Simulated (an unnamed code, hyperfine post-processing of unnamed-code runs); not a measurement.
# LiSi2NiO6: working out a paramagnetic 7Li shift

A spin-polarised calculation (DFT, PBEsol+U, plane-wave PAW, default files (PAW set soft_2), collinear spin, scalar-relativistic; the unnamed code) with all Ni moments parallel (S = 1.5 each) puts a spin density ρ↑ − ρ↓ of 0.02545 e/Å³, counted along the moments, at one Li nucleus (2 Ni through links of 89° (4)). Take g = 2, spin-only moments and Θ = 0 K (a pure Curie law); γ/2π of 7Li is 16.5483 MHz/T.

**Task.** Find the contact field, the hyperfine constant and the contact shift at 320 K and 360 K, supposing that the crystal is a paramagnet with these local moments at both.

1. A spin density ρ_s carries a moment density μB ρ_s, and the contact field is B_c = (2μ₀/3) μB ρ_s. For 1 e/Å³ that is 7.769 T, so B_c = 0.1977 T.

2. With H = A S·I summed over the ions, A = γB_c/(2πS) = 16.5483 × 0.1977 / 1.5 = 2.18 MHz.

3. In a field B0 the paramagnet reaches only a fraction of saturation, M/M_sat = g μB (S + 1) B0 / [3 k_B (T − Θ)]. At 320 K this is 3.4985e-03 per tesla, or 1.64 % at 4.7 T.

4. The shift is that fraction of B_c over B0, so B0 drops out: δ = 0.1977 × 3.4985e-03 × 10⁶ = 692 ppm at 320 K.

5. At 360 K it scales by (320 − Θ)/(360 − Θ) = 0.889, to 615 ppm.

6. The sign says that the spin at the nucleus is parallel to the Ni moments, as where half-filled orbitals delocalise onto the site. Over this level and the 2 others of the session's ladder with the same moment and an open gap (any hybrids aside), the field runs from 0.120 to 0.202 T. The flip reverses only 4 of the 6 nearest couplings; if all are alike and farther ones are small, Θ would be near -13 K, and at 320 K every shift would be 0.96 times the value at Θ = 0. Orbital and pseudocontact parts are not included.

Wall times in the study that this comes from, which may hold more runs than are used here (unnamed code, LiSi2NiO6, 20 atoms), all on 8 threads of Arm Neoverse N1, shared host:

| run | level | k-mesh | cutoff | runs | wall time |
| --- | --- | --- | --- | --- | --- |
| relaxation of atoms and fields at the nuclei | PBEsol+U, spin-polarised | 2×4×3 | 420 eV | 1 | 43 s |
| SCF and fields at the nuclei | PBEsol+U, spin-polarised | 3×5×4 | 420 eV | 2 | 25 to 59 s each |
| SCF and fields at the nuclei | PBEsol, spin-polarised | 3×5×4 | 420 eV | 1 | 39 s |
| SCF and fields at the nuclei | r2SCAN+U, spin-polarised | 3×5×4 | 500 eV | 1 | 97 s |
| SCF and fields at the nuclei (altered settings) | RPBE+U, spin-polarised | 3×5×4 | 420 eV | 1 | 3 min |

[Hosts, paths, dates, database ids (printed as entryN), source tags and the programs' standing remarks are cut or masked in the printed files.]
